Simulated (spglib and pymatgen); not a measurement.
This cell was written in a non-standard basis with a shifted origin.

```
CELL_PARAMETERS angstrom
      3.55890     3.55890     3.98302
      0.00000     0.00000     7.96603
      0.00000    -7.11781     7.96603
ATOMIC_POSITIONS crystal
  Nb 0.30942 0.37195 0.64527
  O  0.72214 0.18583 0.64527
  O  0.58384 0.42128 0.64527
  O  0.89670 0.97079 0.23255
  O  0.89670 0.59855 0.64527
  O  0.03500 0.69570 0.64527
  O  0.72214 0.73263 0.05799
  O  0.58384 0.77378 0.91969
  O  0.03500 0.59704 0.37085
  Rb 0.30942 0.62195 0.14527
  Rb 0.30942 0.12195 0.14527
  Rb 0.30942 0.87195 0.64527
```

Question: What is the symmetry of this crystal? Give space group, standard cell and sites.

Answer: Tetragonal, point group -42m, Pearson symbol tI24; the primitive cell holds 12 atoms. Sites, in one of the equivalent choices of origin:

Space group I-42m (No. 121); a = 7.1178 Å, b = 7.1178 Å, c = 7.9660 Å, α = 90.00°, β = 90.00°, γ = 90.00°

| atom | site | symmetry | x | y | z |
|---|---|---|---|---|---|
| Rb | 2b | -42m | 0.0000 | 0.0000 | 0.5000 |
| Rb | 4d | -4.. | 0.0000 | 0.5000 | 0.2500 |
| Nb | 2a | -42m | 0.0000 | 0.0000 | 0.0000 |
| O | 8i | ..m | 0.1372 | 0.1372 | 0.1865 |
| O | 8i | ..m | 0.2064 | 0.2064 | 0.0202 |

The structure is the DFT-relaxed one (GGA, GGA+U or r2SCAN) of Materials Project entry mp-9808. Analysis: spglib and pymatgen, 0.01 Å.
